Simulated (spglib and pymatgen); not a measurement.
Space group I-4 (No. 82); a = b = 6.203 Å, c = 11.918 Å, α = β = γ = 90.00°

```csv
atom,site,symmetry,x,y,z
Ga,2b,-4..,0.0000,0.0000,0.5000
Ga,2d,-4..,0.5000,0.0000,0.2500
Hg,2a,-4..,0.0000,0.0000,0.0000
Te,8g,1,0.2542,0.2747,0.1378
```

In the conventional cell, repeated periodically, the Te atom at (0.2542, 0.2747, 0.1378) of the first cell is replaced by Sc; no atom relaxes.

What space group results, and how do the sites split?

Triclinic, point group 1 (order 1, from 4), Pearson symbol aP14. Sites in one of the equivalent settings:

Space group P1 (No. 1); a = 6.2032 Å, b = 6.2032 Å, c = 11.9179 Å, α = 90.00°, β = 90.00°, γ = 90.00°

| atom | site | symmetry | x | y | z |
|---|---|---|---|---|---|
| Ga | 1a | 1 | 0.5000 | 0.5000 | 0.0000 |
| Ga | 1a | 1 | 0.5000 | 0.0000 | 0.2500 |
| Hg | 1a | 1 | 0.0000 | 0.0000 | 0.0000 |
| Te | 1a | 1 | 0.7747 | 0.2458 | 0.3622 |
| Te | 1a | 1 | 0.7458 | 0.7253 | 0.1378 |
| Te | 1a | 1 | 0.2253 | 0.7543 | 0.3622 |
| Sc | 1a | 1 | 0.2542 | 0.2747 | 0.1378 |
| Ga | 1a | 1 | 0.0000 | 0.0000 | 0.5000 |
| Ga | 1a | 1 | 0.0000 | 0.5000 | 0.7500 |
| Hg | 1a | 1 | 0.5000 | 0.5000 | 0.5000 |
| Te | 1a | 1 | 0.2747 | 0.7458 | 0.8622 |
| Te | 1a | 1 | 0.2458 | 0.2253 | 0.6378 |
| Te | 1a | 1 | 0.7253 | 0.2542 | 0.8622 |
| Te | 1a | 1 | 0.7543 | 0.7747 | 0.6378 |

The structure is the DFT-relaxed one (GGA, GGA+U or r2SCAN) of Materials Project entry mp-16337. Worked out with spglib and pymatgen to 0.01 Å.
